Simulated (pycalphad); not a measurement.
All values are pycalphad results on the COST 507 light-alloy database (1999) (1 atm), not direct measurements. These are 1990s assessments: newer ones move some temperatures and phases. Kinetics are ignored, which matters at the lower temperatures.

Molar enthalpy of Mg-0.24Zn-0.44Cu (at.%) in equilibrium (SER reference):

```tsv
T (K)	H (kJ/mol)	phases
1050	30.42	liquid
1000	28.70	liquid
950	26.99	liquid
925	26.13	liquid
900	18.74	hcp + liquid
850	15.84	hcp + liquid
800	14.09	hcp + liquid
750	12.50	hcp + liquid
725	11.52	hcp + CUMG2
700	10.78	hcp + CUMG2
650	9.33	hcp + CUMG2
600	7.90	hcp + CUMG2
550	6.50	hcp + CUMG2 + LAVES_C15
500	5.12	hcp + CUMG2 + LAVES_C15
450	3.76	hcp + CUMG2 + LAVES_C15
400	2.43	hcp + CUMG2 + LAVES_C15
350	1.14	hcp + CUMG2 + LAVES_C15
```

Cooling from 925 K to 725 K, across the freezing range, releases 14.6 kJ/mol, or 594 J/g. The slope is 34 J/(mol K) in the liquid and 30 J/(mol K) just below the solidus, where it includes any heat of precipitation. Liquidus 917 K, solidus 737 K. Changes were sought between steps of 25 K, so a narrower field can be missed.

Database names, with the compositions (at.%) that they take in these runs: CUMG2: Mg 67 Cu 33; LAVES_C15: Zn 34-36 Mg 33 Cu 30-33.
